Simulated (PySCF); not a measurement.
Gas-phase reaction: Te(CH₃)₂ + 2 CHF₂ = TeF₄ + 4 CH₂

Energies from PySCF, thermal terms from the rigid-rotor harmonic-oscillator model, ideal gas at 1 bar. † marks an energy on the PBE0/def2-TZVP geometry and frequencies; other levels use their own. MP2 freezes the core. Open shells (unrestricted): CHF₂ (multiplicity 2), CH₂ (multiplicity 3); the rest are closed-shell singlets. B3LYP is the form with VWN-RPA correlation. Te: scalar-relativistic def2 core potential, no spin-orbit coupling. CHF₂: computed as isolated molecules; such fragments, hydroxides, amides, oligomers or adducts are transient or little studied in the gas. MP2 isn't extrapolated to the basis-set limit; its ΔH°(298 K) is 1136.9 kJ in def2-SVP and 1095.6 kJ in def2-TZVPP. The harmonic model lacks anharmonicity and excited electronic states, which grow with temperature; levels with a mode under 35 cm⁻¹ are left out. Soft modes under 120 cm⁻¹ make the harmonic entropy rough for Te(CH₃)₂.

```json
[
 {"level": "B3LYP/def2-TZVP†", "ΔE electronic, kJ": "1132", "ΔH°(298 K), kJ": "1063", "ΔS°(298 K), J/K": "283", "ΔG°(2500 K), kJ": "305"},
 {"level": "BLYP/def2-TZVP†", "ΔE electronic, kJ": "1114", "ΔH°(298 K), kJ": "1045", "ΔS°(298 K), J/K": "283", "ΔG°(2500 K), kJ": "287"},
 {"level": "MP2/def2-SVP†", "ΔE electronic, kJ": "1206", "ΔH°(298 K), kJ": "1137", "ΔS°(298 K), J/K": "283", "ΔG°(2500 K), kJ": "379"},
 {"level": "PBE/def2-TZVP†", "ΔE electronic, kJ": "1164", "ΔH°(298 K), kJ": "1095", "ΔS°(298 K), J/K": "283", "ΔG°(2500 K), kJ": "337"},
 {"level": "PBE0/def2-TZVP", "ΔE electronic, kJ": "1158", "ΔH°(298 K), kJ": "1089", "ΔS°(298 K), J/K": "283", "ΔG°(2500 K), kJ": "331"},
 {"level": "LDA/def2-TZVP†", "ΔE electronic, kJ": "1370", "ΔH°(298 K), kJ": "1301", "ΔS°(298 K), J/K": "283", "ΔG°(2500 K), kJ": "543"},
 {"level": "ωB97M-V/def2-TZVP†", "ΔE electronic, kJ": "1162", "ΔH°(298 K), kJ": "1093", "ΔS°(298 K), J/K": "283", "ΔG°(2500 K), kJ": "335"},
 {"level": "ωB97X-V/def2-TZVP†", "ΔE electronic, kJ": "1196", "ΔH°(298 K), kJ": "1128", "ΔS°(298 K), J/K": "283", "ΔG°(2500 K), kJ": "369"}
]
```
ΔH° is lowest at BLYP/def2-TZVP† and highest at LDA/def2-TZVP†. No reference value is set beside these.
